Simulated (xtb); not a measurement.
AlF, triplet, from a rough starting geometry (GFN-xTB shapes and energies of metal compounds can be far from the true ones) (the spin is typed, not shown lowest); xtb 6.7.1 with GFN2-xTB.

xtb was given this input:
```
$ xtb mol.xyz --gfn 2 --uhf 2 --opt vtight --json

# file mol.xyz
2

Al    -0.45116883    -0.33023848    -0.53473293
F      0.45191924     0.33241322     0.61176420
```

What the program printed (banner, timings and long lists left out):

```
   ID    Z sym.   atoms
    1   13 Al     1
    2    9 F      2

           -------------------------------------------------
          |                Calculation Setup                |
           -------------------------------------------------

           -------------------------------------------------
          |                 G F N 2 - x T B                 |
           -------------------------------------------------

          ...................................................
          :                      SETUP                      :
          :.................................................:
          :  # basis functions                  14          :
          :  # atomic orbitals                  13          :
          :  # shells                            5          :
          :  # electrons                        10          :
          :  max. iterations                   250          :
          :  Hamiltonian                  GFN2-xTB          :
          :  restarted?                      false          :
          :  GBSA solvation                  false          :
          :  PC potential                    false          :
          :  electronic temp.          300.0000000     K    :
          :  accuracy                    1.0000000          :
          :  -> integral cutoff          0.2500000E+02      :
          :  -> integral neglect         0.1000000E-07      :
          :  -> SCF convergence          0.1000000E-05 Eh   :
          :  -> wf. convergence          0.1000000E-03 e    :
          :  Broyden damping             0.4000000          :
          :  net charge                          0          :
          :  unpaired electrons                  2          :
          ...................................................

 iter      E             dE          RMSdq      gap      omega  full diag
   1     -5.6901219 -0.569012E+01  0.134E+01    0.00       0.0  T
   2     -5.6983303 -0.820841E-02  0.576E+00    0.00       1.0  T
   3     -5.7019230 -0.359271E-02  0.202E+00    0.00       1.0  T
   4     -5.7041958 -0.227281E-02  0.113E+00    0.00       1.0  T
   5     -5.7039656  0.230196E-03  0.643E-01    0.00       1.0  T
   6     -5.7042599 -0.294222E-03  0.136E-01    0.00       1.0  T
   7     -5.7042813 -0.214826E-04  0.355E-02    0.00       2.0  T
   8     -5.7042829 -0.152291E-05  0.912E-03    0.00       7.8  T
   9     -5.7042830 -0.103630E-06  0.395E-03    0.00      17.9  T
  10     -5.7042830 -0.236890E-07  0.845E-04    0.00      83.6  T
  11     -5.7042830 -0.833792E-09  0.852E-05    0.00     829.8  T

   *** convergence criteria satisfied after 11 iterations ***

 transition dipole moment (au) for excitation:           5           6
     X       Y       Z
   0.7996   0.6043  -0.9791  total (au/Debye):    1.401   3.561
 dE (eV)             :    5.233
 oscillator strength :  0.35598E+00

         :::::::::::::::::::::::::::::::::::::::::::::::::::::
         ::                     SUMMARY                     ::
         :::::::::::::::::::::::::::::::::::::::::::::::::::::
         :: total energy              -5.685153968954 Eh    ::
         :: gradient norm              0.058306047380 Eh/a0 ::
         :: HOMO-LUMO gap              0.000000000010 eV    ::
         ::.................................................::
         :: SCC energy                -5.704282987407 Eh    ::
         :: -> isotropic ES            0.038300955491 Eh    ::
         :: -> anisotropic ES          0.000492649900 Eh    ::
         :: -> anisotropic XC         -0.000193717333 Eh    ::
         :: -> dispersion             -0.000393487605 Eh    ::
         :: repulsion energy           0.019129018453 Eh    ::
         :: add. restraining           0.000000000000 Eh    ::
         :: total charge               0.000000000000 e     ::
         :::::::::::::::::::::::::::::::::::::::::::::::::::::

      -----------------------------------------------------------
     |                   =====================                   |
     |                        A N C O P T                        |
     |                   =====================                   |
     |               Approximate Normal Coordinate               |
     |                Rational Function Optimizer                |
      -----------------------------------------------------------
      -----------------------------------------------------------
     |                   =====================                   |
     |                        A N C O P T                        |
     |                   =====================                   |
     |               Approximate Normal Coordinate               |
     |                Rational Function Optimizer                |
      -----------------------------------------------------------

          ...................................................
          :                      SETUP                      :
          :.................................................:
          :   optimization level         verytight          :
          :   max. optcycles                   200          :
          :   ANC micro-cycles                  20          :
          :   degrees of freedom                 1          :
          :.................................................:
          :   RF solver                   davidson          :
          :   write xtbopt.log                true          :
          :   linear (good luck)              true          :
          :   energy convergence         0.1000000E-06 Eh   :
          :   grad. convergence          0.2000000E-03 Eh/α :
          :   maxmium RF displ.          1.0000000          :
          :   Hlow (freq-cutoff)         0.1000000E-01      :
          :   Hmax (freq-cutoff)         5.0000000          :
          :   S6 in model hess.         20.0000000          :
          ...................................................

generating ANC from exact Hessian ...
[...]
 * total energy  :    -5.6851540 Eh     change       -0.1372058E-10 Eh
 * total energy  :    -5.6868685 Eh     change       -0.1714490E-02 Eh
 * total energy  :    -5.6879428 Eh     change       -0.1074333E-02 Eh
 * total energy  :    -5.6880006 Eh     change       -0.5782674E-04 Eh
 * total energy  :    -5.6880019 Eh     change       -0.1322156E-05 Eh
 * total energy  :    -5.6880022 Eh     change       -0.3080565E-06 Eh
 * total energy  :    -5.6880022 Eh     change       -0.1726885E-10 Eh
   *** GEOMETRY OPTIMIZATION CONVERGED AFTER 7 ITERATIONS ***
[...]
          :  # basis functions                  14          :
          :  # atomic orbitals                  13          :
          :  # shells                            5          :
          :  # electrons                        10          :
          :  max. iterations                   250          :
          :  Hamiltonian                  GFN2-xTB          :
          :  restarted?                      false          :
          :  GBSA solvation                  false          :
          :  PC potential                    false          :
          :  electronic temp.          300.0000000     K    :
          :  accuracy                    1.0000000          :
          :  -> integral cutoff          0.2500000E+02      :
          :  -> integral neglect         0.1000000E-07      :
          :  -> SCF convergence          0.1000000E-05 Eh   :
          :  -> wf. convergence          0.1000000E-03 e    :
          :  Broyden damping             0.4000000          :
          :  net charge                          0          :
          :  unpaired electrons                  2          :
          ...................................................

 iter      E             dE          RMSdq      gap      omega  full diag
   1     -5.6981433 -0.569814E+01  0.231E-05    0.00       0.0  T
   2     -5.6981433 -0.568434E-13  0.139E-05    0.00    5097.1  T
   3     -5.6981433 -0.888178E-14  0.114E-05    0.00    6203.0  T

   *** convergence criteria satisfied after 3 iterations ***

 transition dipole moment (au) for excitation:           5           6
     X       Y       Z
   0.7937   0.5997  -0.9718  total (au/Debye):    1.391   3.535
 dE (eV)             :    5.168
 oscillator strength :  0.34628E+00

         :::::::::::::::::::::::::::::::::::::::::::::::::::::
         ::                     SUMMARY                     ::
         :::::::::::::::::::::::::::::::::::::::::::::::::::::
         :: total energy              -5.688002249218 Eh    ::
         :: gradient norm              0.000000025502 Eh/a0 ::
         :: HOMO-LUMO gap              0.000000024295 eV    ::
         ::.................................................::
         :: SCC energy                -5.698143300115 Eh    ::
         :: -> isotropic ES            0.038146847588 Eh    ::
         :: -> anisotropic ES          0.000653071636 Eh    ::
         :: -> anisotropic XC         -0.000150157743 Eh    ::
         :: -> dispersion             -0.000395837922 Eh    ::
         :: repulsion energy           0.010141050897 Eh    ::
         :: add. restraining           0.000000000000 Eh    ::
         :: total charge              -0.000000000000 e     ::
         :::::::::::::::::::::::::::::::::::::::::::::::::::::

           -------------------------------------------------
          |                Property Printout                |
           -------------------------------------------------

    * Orbital Energies and Occupations

         #    Occupation            Energy/Eh            Energy/eV
      -------------------------------------------------------------
         1        2.0000           -0.8015406             -21.8110
         2        2.0000           -0.5177477             -14.0886
         3        2.0000           -0.5045889             -13.7306
         4        2.0000           -0.5045889             -13.7306
         5        1.0000           -0.4084412             -11.1143
         6        0.5000           -0.2185208              -5.9463 (HOMO)
         7        0.5000           -0.2185208              -5.9463 (LUMO)
         8                         -0.1764592              -4.8017
         9                         -0.1355744              -3.6892
        10                         -0.1355744              -3.6892
        11                         -0.0568515              -1.5470
        12                         -0.0568515              -1.5470
        13                          0.6806844              18.5224
      -------------------------------------------------------------
                  HL-Gap            0.0000000 Eh            0.0000 eV
             Fermi-level           -0.3375179 Eh           -9.1843 eV

     #   Z          covCN         q      C6AA      α(0)
     1  13 Al       0.672     0.233   382.608    50.987
     2   9 F        0.672    -0.233    11.605     4.021

 Mol. C6AA /au·bohr⁶  :        495.204297
 Mol. C8AA /au·bohr⁸  :      40957.896276
 Mol. α(0) /au        :         55.008515

Wiberg/Mayer (AO) data.
largest (>0.10) Wiberg bond orders for each atom

 ---------------------------------------------------------------------------
     #   Z sym  total        # sym  WBO       # sym  WBO       # sym  WBO
 ---------------------------------------------------------------------------
     1  13 Al   1.315 --     2 F    1.315
     2   9 F    1.315 --     1 Al   1.315
 ---------------------------------------------------------------------------

Topologies differ in total number of bonds
Writing topology from bond orders to xtbtopo.mol

molecular dipole:
                 x           y           z       tot (Debye)
 q only:       -0.418      -0.307      -0.531
   full:       -0.457      -0.336      -0.581       2.063
molecular quadrupole (traceless):
                xx          xy          yy          xz          yz          zz
 q only:        0.039      -0.002       0.038      -0.046      -0.035      -0.076
  q+dip:        0.039       0.049       0.006       0.037       0.026      -0.045
   full:        0.058      -0.234       0.203      -0.453      -0.334      -0.261

optimized geometry written to: xtbopt.xyz

           -------------------------------------------------
          | TOTAL ENERGY               -5.688002249218 Eh   |
          | GRADIENT NORM               0.000000025502 Eh/α |
          | HOMO-LUMO GAP               0.000000024295 eV   |
           -------------------------------------------------
```
